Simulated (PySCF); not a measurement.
Gas-phase reaction: AlH3.NH3 + 2 CH4 = Al(CH3)2NH2 + 6 H

Computed with PySCF and rigid-rotor harmonic-oscillator thermochemistry at 1 bar. † marks an energy on the PBE0/def2-TZVP geometry and frequencies; other levels use their own. 6-31G* has spherical d functions here. Open shells (unrestricted): H (multiplicity 2); the rest are closed-shell singlets. Adducts (AlH3.NH3) have no counterpoise correction, and HF, PBE, BLYP, B3LYP and PBE0 lack dispersion. AlH3.NH3, Al(CH3)2NH2: computed as isolated molecules; such fragments, hydroxides, amides, oligomers or adducts are transient or little studied in the gas.

HF/6-31G* gives ΔH°(298 K) = 1085 kJ.

Question: What do ωB97M-V/def2-TZVP†, ωB97X-V/def2-TZVP†, PBE0/def2-QZVP† give?

Answer: ωB97M-V/def2-TZVP†: 1340 kJ; ωB97X-V/def2-TZVP†: 1342 kJ; PBE0/def2-QZVP†: 1304 kJ. For scale, ΔH°(298 K) is 1085 kJ at this level, 1340 kJ at ωB97M-V/def2-TZVP†, and runs from 1080 to 1415 kJ over the 18 levels computed († marks an energy on the PBE0/def2-TZVP geometry).
